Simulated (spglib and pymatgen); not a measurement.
# PrSi2 in I4₁/amd

Space group I4₁/amd, origin choice 1 (No. 141); a = 4.3330 Å, b = 4.3330 Å, c = 13.5367 Å, α = 90.00°, β = 90.00°, γ = 90.00°

| atom | site | symmetry | x | y | z |
|---|---|---|---|---|---|
| Pr | 4a | -4m2 | 0.0000 | 0.0000 | 0.0000 |
| Si | 8e | 2mm. | 0.0000 | 0.0000 | 0.4140 |

Describe the stacking of atomic layers parallel to (101) and the surface mesh of an ideal cut.

Surface mesh 4.333 Å × 7.430 Å, angle 107.0°, area 30.79 Å². The stacking repeats (up to a lateral shift) every 4.127 Å. Layers (atoms within 0.1 Å grouped), per mesh:

```tsv
layer	height (Å)	atoms	gap to next (Å)
1	0.00	Pr	0.68
2	0.68	Si	0.71
3	1.39	Si	0.32
4	1.71	Si	0.71
5	2.42	Si	0.68
6	3.10	Pr	1.03
```

Coordinates from mp-27760 of the Materials Project (computed, not measured). Analysis: spglib and pymatgen, 0.01 Å.
